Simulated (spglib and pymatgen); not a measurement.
Simulated powder pattern, Cu Kα, λ = 1.54184 Å (kinematic, ideal powder, no thermal factors, no anomalous dispersion; the 14 strongest lines at most, above 1 %, up to 2θ = 90°):

```csv
2θ (°),I/Imax (%)
6.73,19
27.15,41
29.40,21
30.97,100
33.91,46
34.28,15
37.16,14
37.95,31
41.74,26
41.78,26
50.50,15
50.54,15
60.53,17
67.56,12
```

Task: To which candidate does the pattern belong?
A. TiTe2, P-3m1 (No. 164), a = b = 3.8242 Å, c = 6.7183 Å, α = β = 90.00°, γ = 120.00°
B. HoTe3, Cmcm (No. 63), a = 4.3238 Å, b = 26.2724 Å, c = 4.3284 Å, α = β = γ = 90.00°
C. MgTe, F-43m (No. 216), a = b = c = 6.4640 Å, α = β = γ = 90.00°
D. CdTe, F-43m (No. 216), a = b = c = 6.5642 Å, α = β = γ = 90.00°

Result: B, HoTe3, Cmcm (No. 63), a = 4.3238 Å, b = 26.2724 Å, c = 4.3284 Å, α = β = γ = 90.00°

Other candidates: TiTe2, DFT-relaxed, Materials Project mp-1907; MgTe, DFT-relaxed, Materials Project mp-13033; CdTe, DFT-relaxed, Materials Project mp-406.

Structure: Materials Project mp-1078508, relaxed with DFT. By spglib and pymatgen, symprec 0.01 Å.
